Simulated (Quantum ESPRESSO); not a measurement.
Cs2RbScBr6, space group Fm-3m (No. 225):

```
Cs2RbScBr6
1.0
    0.00000     5.94837     5.94837
    5.94837     0.00000     5.94837
    5.94837     5.94837     0.00000
Cs Rb Sc Br
2 1 1 6
Cartesian
  8.92255   8.92255   8.92255
  2.97418   2.97418   2.97418
  5.94837   5.94837   5.94837
  0.00000   0.00000   0.00000
  2.66451   5.94837   5.94837
  9.23223   5.94837   5.94837
  5.94837   2.66451   5.94837
  5.94837   9.23223   5.94837
  5.94837   5.94837   2.66451
  5.94837   5.94837   9.23223
```
Geometry: a computed entry of the Materials Project; it was not checked against measured cells. It is Cs2RbScBr6 in Fm-3m; whether this form has been observed was not checked. Stability against distortions was not tested. The run has no spin polarisation.

```
site  Wyckoff letter  site symmetry
----  --------------  -------------
Cs                 c           -43m
Rb                 b           m-3m
Sc                 a           m-3m
Br                 e            4mm
```

Cores are frozen. Against all-electron runs on small test molecules, this scheme's |Vzz| missed by −5 % on Br.

Where does symmetry force the field gradient to vanish or to be axial, and what does the PAW reconstruction of the field gradient on a scalar-relativistic PBE ground state (a modified build of Quantum ESPRESSO, JTH datasets) give?


```
site                                by symmetry  Vzz (a.u.)   η_Q
----  -----------------------------------------  ----------  ----
Cs                        vanishes (cubic site)           0     –
Rb                        vanishes (cubic site)           0     –
Sc                        vanishes (cubic site)           0     –
Br    axial, η = 0 (an axis of order 3 or more)       1.186  0.00
```
